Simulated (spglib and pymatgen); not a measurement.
**Na2P3HO9 structure problem**

This cell was written in a non-standard basis with a shifted origin.

```cif
data_H2Na4O18P6
_chemical_formula_sum 'H2 Na4 O18 P6'
_space_group_name_H-M_alt 'P 1'
_space_group_IT_number 1
_cell_length_a 13.58170
_cell_length_b 7.95603
_cell_length_c 7.98801
_cell_angle_alpha 53.590
_cell_angle_beta 81.835
_cell_angle_gamma 42.406
loop_
_space_group_symop_operation_xyz
  'x, y, z'
loop_
_atom_site_label
_atom_site_type_symbol
_atom_site_fract_x
_atom_site_fract_y
_atom_site_fract_z
_atom_site_occupancy
H1 H 0.22460 0.53221 0.24933 1
H2 H 0.77440 0.49061 0.73573 1
Na1 Na 0.83200 0.50651 0.31663 1
Na2 Na 0.16700 0.51631 0.66843 1
Na3 Na 0.85070 0.96811 0.83003 1
Na4 Na 0.14830 0.05471 0.15503 1
O1 O 0.33370 0.53261 0.59283 1
O2 O 0.77490 0.68021 0.54133 1
O3 O 0.22410 0.34261 0.44373 1
O4 O 0.92830 0.66381 0.72533 1
O5 O 0.07080 0.86141 0.76403 1
O6 O 0.60290 0.26671 0.37113 1
O7 O 0.92820 0.16141 0.22103 1
O8 O 0.39440 0.40901 0.96563 1
O9 O 0.77850 0.32541 0.87923 1
O10 O 0.22050 0.69741 0.10583 1
O11 O 0.60460 0.61381 0.01943 1
O12 O 0.07070 0.35901 0.25973 1
O13 O 0.83370 0.94961 0.28853 1
O14 O 0.66530 0.49021 0.39223 1
O15 O 0.35530 0.94711 0.07503 1
O16 O 0.64370 0.07571 0.91003 1
O17 O 0.16530 0.07321 0.69653 1
O18 O 0.39610 0.75611 0.61393 1
P1 P 0.45030 0.41851 0.76443 1
P2 P 0.79590 0.26171 0.10313 1
P3 P 0.79400 0.86001 0.50873 1
P4 P 0.20310 0.76111 0.88193 1
P5 P 0.20500 0.16281 0.47633 1
P6 P 0.54870 0.60431 0.22063 1
```

Question: Find the space group, the conventional cell and the occupied Wyckoff positions.

Answer: Triclinic, point group -1, Pearson symbol aP30; the primitive cell holds 30 atoms. Sites, in one of the equivalent choices of origin:

Space group P-1 (No. 2); a = 7.1876 Å, b = 7.8895 Å, c = 7.9560 Å, α = 81.68°, β = 63.43°, γ = 76.89°

| atom | site | symmetry | x | y | z |
|---|---|---|---|---|---|
| Na | 2i | 1 | 0.5137 | 0.1488 | 0.6454 |
| Na | 2i | 1 | 0.0084 | 0.1675 | 0.6517 |
| H | 2i | 1 | 0.4683 | 0.7749 | 0.0027 |
| P | 2i | 1 | 0.1789 | 0.5492 | 0.6298 |
| P | 2i | 1 | 0.7783 | 0.2055 | 0.1593 |
| P | 2i | 1 | 0.1858 | 0.2036 | 0.1573 |
| O | 2i | 1 | 0.7248 | 0.3966 | 0.2373 |
| O | 2i | 1 | 0.0382 | 0.1658 | 0.0684 |
| O | 2i | 1 | 0.0782 | 0.3949 | 0.2344 |
| O | 2i | 1 | 0.2339 | 0.6658 | 0.4557 |
| O | 2i | 1 | 0.2267 | 0.3558 | 0.6260 |
| O | 2i | 1 | 0.2734 | 0.7754 | 0.0070 |
| O | 2i | 1 | 0.6960 | 0.0712 | 0.3140 |
| O | 2i | 1 | 0.6077 | 0.7790 | 0.0203 |
| O | 2i | 1 | 0.2002 | 0.0713 | 0.3072 |

Coordinates from mp-1193174 of the Materials Project (computed, not measured). By spglib and pymatgen, symprec 0.01 Å.
